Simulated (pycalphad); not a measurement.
## Effect of Zn content in Al-Sn-Zn

All values are pycalphad results on the COST 507 light-alloy database (1999) (1 atm), not direct measurements. The data set is of 1999 and partly superseded. Amounts are mole fractions of atoms.

Q: One of these alloys has its liquidus at 918 K, its solidus at 500 K, and holds fcc 0.98, bct (Sn) 0.02 at 400 K. Which?
A. Al-9.227Sn-0.8283Zn (wt.%)
B. Al-8.761Sn-9.374Zn (wt.%)
C. Al-9.009Sn-4.83Zn (wt.%)
D. Al-8.925Sn-6.366Zn (wt.%)

A: A, Al-9.227Sn-0.8283Zn (wt.%). The others: Al-9.009Sn-4.83Zn (wt.%), liquidus 912, solidus 487; Al-8.925Sn-6.366Zn (wt.%), liquidus 909, solidus 483; Al-8.761Sn-9.374Zn (wt.%), liquidus 904, solidus 476
